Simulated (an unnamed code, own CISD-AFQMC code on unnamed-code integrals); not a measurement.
AlF, SMILES `[F][Al]` (lower singlet) (charge 0, multiplicity 1). This singlet lies 3.28 eV below the relaxed triplet at the level composite: frozen-core CCSD(T) with HF/cc-pV5Z and the correlation energy extrapolated as X^-3 from cc-pVQZ and cc-pV5Z, plus CCSDT(Q) minus CCSD(T) in cc-pVTZ // B3LYP-D3(BJ)/def2-TZVP (unnamed code).

Cartesian coordinates (Å):
```xyz
2

F      0.8358     0.0000     0.0000
Al    -0.8358     0.0000     0.0000
```
Charge 0, multiplicity 1.

Frozen-core energies in cc-pVTZ from the unnamed code at a geometry from B3LYP-D3(BJ)/def2-TZVP; the HF reference has <S^2> = 0.00 and the T1 diagnostic is 0.015.

```csv
level,energy (Ha)
HF,-341.47024
MP2,-341.78112
CCSD,-341.78985
CCSD(T),-341.79922
```

### Question
Estimate the energies of CCSDT, CCSDT(Q), phaseless AFQMC, CISD trial (own CISD-AFQMC code on the unnamed code integrals; ±0.30 mHa) and CCSDTQ, and give each level's difference from CCSDTQ.

### Answer

```json
[
 {"level": "MP2", "energy (Ha)": "-341.78112", "difference from CCSDTQ (mHa)": "18.60"},
 {"level": "CCSD", "energy (Ha)": "-341.78985", "difference from CCSDTQ (mHa)": "9.86"},
 {"level": "CCSD(T)", "energy (Ha)": "-341.79922", "difference from CCSDTQ (mHa)": "0.50"},
 {"level": "CCSDT", "energy (Ha)": "-341.79938", "difference from CCSDTQ (mHa)": "0.34"},
 {"level": "CCSDT(Q)", "energy (Ha)": "-341.79977", "difference from CCSDTQ (mHa)": "-0.05"},
 {"level": "phaseless AFQMC, CISD trial (own CISD-AFQMC code on the unnamed code integrals; ±0.30 mHa)", "energy (Ha)": "-341.79952", "difference from CCSDTQ (mHa)": "0.20"},
 {"level": "CCSDTQ", "energy (Ha)": "-341.79972", "difference from CCSDTQ (mHa)": "0.00"}
]
```
